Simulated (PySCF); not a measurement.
Gas-phase reaction: (CH3)3SiOH + 3 CH4 ⇌ CH3SiH3 + 4 CH3 + CH3OH

Energies from PySCF, thermal terms from the rigid-rotor harmonic-oscillator model, ideal gas at 1 bar. † marks an energy on the PBE0/def2-TZVP geometry and frequencies; other levels use their own. MP2 freezes the core. Open shells (unrestricted): CH3 (multiplicity 2); the rest are closed-shell singlets. MP2 isn't extrapolated to the basis-set limit; its ΔH°(298 K) is 1048.0 kJ in def2-SVP and 1091.1 kJ in def2-TZVPP. The harmonic model lacks anharmonicity and excited electronic states, which grow with temperature; levels with a mode under 35 cm⁻¹ are left out. Internal rotation in (CH3)3SiOH, CH3SiH3, CH3OH is treated as a harmonic vibration of one conformer, which makes the entropy rough.

ΔH° and ΔS° at 298 K: MP2/def2-TZVPP† 1091 kJ, 342 J/K; PBE/def2-SVP 1044 kJ, 343 J/K; PBE/def2-TZVP† 1041 kJ, 342 J/K.

### Question
With the heat capacities included, give log10 K (1 bar) at 500, 800, 1200, 1800, 2500 K from MP2/def2-TZVPP†, PBE/def2-SVP, PBE/def2-TZVP†.

### Answer
```tsv
T (K)	MP2/def2-TZVPP†	PBE/def2-SVP	PBE/def2-TZVP†
500	-96.0	-91.1	-90.8
800	-53.1	-50.1	-49.9
1200	-29.3	-27.3	-27.2
1800	-13.6	-12.3	-12.2
2500	-4.9	-4.0	-3.9
```
